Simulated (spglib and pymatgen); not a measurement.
## Gd(Sn$_{3}$Ru$_{2}$)$_{2}$: one structure

Consider the following.

```cif
data_GdRu4Sn6
_chemical_formula_sum 'Gd1 Sn6 Ru4'
_space_group_name_H-M_alt 'P 1'
_space_group_IT_number 1
_cell_length_a 6.91138
_cell_length_b 6.91138
_cell_length_c 6.91138
_cell_angle_alpha 120.282
_cell_angle_beta 120.282
_cell_angle_gamma 89.511
loop_
_space_group_symop_operation_xyz
  'x, y, z'
loop_
_atom_site_label
_atom_site_type_symbol
_atom_site_fract_x
_atom_site_fract_y
_atom_site_fract_z
_atom_site_occupancy
Gd1 Gd 0.50000 0.50000 0.00000 1
Sn1 Sn 0.00000 0.50000 0.50000 1
Sn2 Sn 0.50000 0.00000 0.50000 1
Sn3 Sn 0.96907 0.61911 0.00000 1
Sn4 Sn 0.38089 0.38089 0.34996 1
Sn5 Sn 0.61911 0.96907 0.00000 1
Sn6 Sn 0.03093 0.03093 0.65004 1
Ru1 Ru 0.90415 0.25127 0.00000 1
Ru2 Ru 0.74873 0.74873 0.65288 1
Ru3 Ru 0.25127 0.90415 0.00000 1
Ru4 Ru 0.09585 0.09585 0.34712 1
```

**Question.** Reduce this cell to its standard setting and name the space group.

**Answer.** Tetragonal, point group -42m, Pearson symbol tI22; the primitive cell holds 11 atoms. Sites, in one of the equivalent choices of origin:

Space group I-42m (No. 121); a = 6.882 Å, b = 6.882 Å, c = 9.816 Å, α = 90.00°, β = 90.00°, γ = 90.00°

| atom | site | symmetry | x | y | z |
|---|---|---|---|---|---|
| Gd | 2b | -42m | 0.0000 | 0.0000 | 0.5000 |
| Sn | 4c | 222. | 0.0000 | 0.5000 | 0.0000 |
| Sn | 8i | ..m | 0.1750 | 0.1750 | 0.2059 |
| Ru | 8i | ..m | 0.3264 | 0.3264 | 0.4223 |

Structure: Materials Project mp-21869, relaxed with DFT. (spglib and pymatgen; tolerance 0.01 Å.)
